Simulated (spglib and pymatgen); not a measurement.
```cif
data_Ag2Pr2Sb4
_chemical_formula_sum 'Pr2 Ag2 Sb4'
_space_group_name_H-M_alt 'P4/nmm :1'
_space_group_IT_number 129
_space_group_name_Hall 'P 4ab 2ab -1ab'
_cell_length_a 4.37189
_cell_length_b 4.37189
_cell_length_c 10.97440
_cell_angle_alpha 90.000
_cell_angle_beta 90.000
_cell_angle_gamma 90.000
loop_
_space_group_symop_operation_xyz
  'x, y, z'
  '-y+1/2, x+1/2, z'
  '-x, -y, z'
  'y+1/2, -x+1/2, z'
  'x+1/2, -y+1/2, -z'
  '-y, -x, -z'
  '-x+1/2, y+1/2, -z'
  'y, x, -z'
  '-x+1/2, -y+1/2, -z'
  'y, -x, -z'
  'x+1/2, y+1/2, -z'
  '-y, x, -z'
  '-x, y, z'
  'y+1/2, x+1/2, z'
  'x, -y, z'
  '-y+1/2, -x+1/2, z'
loop_
_atom_site_label
_atom_site_type_symbol
_atom_site_symmetry_multiplicity
_atom_site_Wyckoff_symbol
_atom_site_fract_x
_atom_site_fract_y
_atom_site_fract_z
_atom_site_occupancy
Pr1 Pr 2 c 0.50000 0.00000 0.23549 1
Ag1 Ag 2 b 0.50000 0.50000 0.50000 1
Sb1 Sb 2 a 0.00000 0.00000 0.00000 1
Sb2 Sb 2 c 0.00000 0.50000 0.33062 1
```

Do the factor-group analysis of the Γ-point phonons.

Point group 4/mmm, 8 atoms in the primitive cell, 24 modes. Γ = 2A1g + 2B1g + 4Eg + 4A2u + 4Eu. Acoustic: A2u + Eu. IR active: 3A2u + 3Eu. Raman active: 2A1g + 2B1g + 4Eg. Silent: none. (Labels as in phonopy's character tables, standard setting.)

Which tensor components does the point group allow?


| Item | Value |
|---|---|
| Point group | 4/mmm |
| Centre of inversion | yes |
| Chiral (Sohncke) group | no |
| Spontaneous polarisation | forbidden |
| Dielectric tensor | 2 independent; non-zero ε11, ε22, ε33 |
| Piezoelectric tensor | all zero |
| Elastic tensor | 6 independent; non-zero C11, C12, C13, C22, C23, C33, C44, C55, C66 |

(Cartesian frame: a along x, b in the xy plane; Voigt indices.)

Structure: Materials Project mp-1079478, relaxed with DFT. Worked out with spglib and pymatgen to 0.01 Å.
